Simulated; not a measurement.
Unnamed-code run on Hf (P-3m1, 2 atoms in the cell): self-consistent single point.

Method of the run: PBE (plane waves, PAW; the unnamed code).

```yaml
crystal:
  lattice:
    - [1.60298, -2.77643, 0.00000]
    - [1.60298, 2.77643, 0.00000]
    - [0.00000, 0.00000, 5.07525]
  atoms:
    - { symbol: Hf, position: [0.33333, 0.66667, 0.25985] }
    - { symbol: Hf, position: [0.66667, 0.33333, 0.75000] }
```

Reference input (self-consistent single point, DFT, PBE, plane waves, default PAW files): basis.ecutwfc = 420 eV; kpoints.mp_grid.grid = 12 12 7; hamiltonian.xc = pbe; hamiltonian.pseudopotentials = {kind: paw} (the program's default PAW files); scf.occupations.method = fermi_dirac; scf.occupations.width = 0.1 eV. This run's input differs from it in these lines:

Input for the unnamed code:
```diff
@@ -12,3 +12,3 @@
 kpoints:
-  mp_grid: { grid: [12, 12, 7] }
+  mp_grid: { grid: [8, 8, 5] }
 hamiltonian:
```

Output (repeated stretches shortened):

```
SCF iter   1: F=—  HF=-31442.748413 eV  |F-HF|=—  |Δ(HF+E_count)|=         —  Δρ=3.06e-3  dr2=2.78e-3  ethr=1.77e-3  ⟨swp⟩=4.6  Hψ=4211  notcnv=0
all-band conjugate gradients solve this SCF's bands
preconditioner: auto → Kerker (q_TF=auto, 2.793 Å⁻¹)
SCF iter   2: F=—  HF=-31442.748629 eV  |F-HF|=—  |Δ(HF+E_count)|=   2.15e-4  Δρ=1.92e-3  dr2=1.23e-3  ethr=5.35e-6  ⟨swp⟩=2.0  Hψ=1844  notcnv=0
SCF iter   3: F=—  HF=-31442.748745 eV  |F-HF|=—  |Δ(HF+E_count)|=   1.16e-4  Δρ=3.07e-4  dr2=4.16e-5  ethr=2.36e-6  ⟨swp⟩=2.5  Hψ=1857  notcnv=0
SCF iter   4: F=—  HF=-31442.748744 eV  |F-HF|=—  |Δ(HF+E_count)|=   1.34e-6  Δρ=1.64e-4  dr2=7.94e-6  ethr=8.00e-8  ⟨swp⟩=2.1  Hψ=2379  notcnv=0
SCF iter   5: F=—  HF=-31442.748739 eV  |F-HF|=—  |Δ(HF+E_count)|=   4.10e-6  Δρ=6.15e-5  dr2=1.20e-6  ethr=1.53e-8  ⟨swp⟩=2.0  Hψ=1989  notcnv=0
SCF iter   6: F=—  HF=-31442.748740 eV  |F-HF|=—  |Δ(HF+E_count)|=   2.52e-7  Δρ=1.58e-5  dr2=1.04e-7  ethr=2.31e-9  ⟨swp⟩=2.0  Hψ=2043  notcnv=0
SCF iter   7: F=-31442.748740 eV  HF=-31442.748740 eV  |F-HF|=1.05e-8  |Δ(HF+E_count)|=   1.20e-8  Δρ=3.83e-6  dr2=8.98e-9  ethr=1.92e-10  ⟨swp⟩=5.9  Hψ=5594  notcnv=0
SCF 1 converged in 7 iterations: F = -31442.748740 eV  dr2 = 8.98e-9
Free energy (F): -31442.748740 eV
Internal energy: -31442.698255 eV  (E = F + TS)
E sigma→0 (E₀):  -31442.723497 eV
Entropy (-TS):   -0.050485 eV (-25.242 meV/atom)
Fermi energy:    19.683755 eV
--- Forces (eV/Å), atoms counted from 1 ---
  atom   1  Hf    -0.00000000    -0.00000000    -0.17217231
  atom   2  Hf     0.00000000     0.00000000     0.17217231
--- Stress (GPa, compression-positive) ---
       -0.108975      -0.000000       0.000000
       -0.000000      -0.108975       0.000000
        0.000000      -0.000000      -0.056251
  P = ⅓ Tr σ = -0.0914 GPa (-0.914 kbar)
  The stress holds the Pulay correction. Without it, at fixed plane waves, as pw.x and ABINIT print it: P = -0.1358 GPa
```

The run converged in 7 iterations. Against the reference run the free energy falls by 1.2 meV/atom, the pressure hardly changes (-0.08 to -0.09 GPa) and the largest force hardly changes (0.174 to 0.172 eV/Å).

The starting cell has typed, rounded lattice constants, without a prior relaxation at this level. Its lattice was rescaled by up to half a per cent. One atom was moved a little off its site on purpose. The unnamed code's pressure includes its estimate of the finite-basis (Pulay) stress.
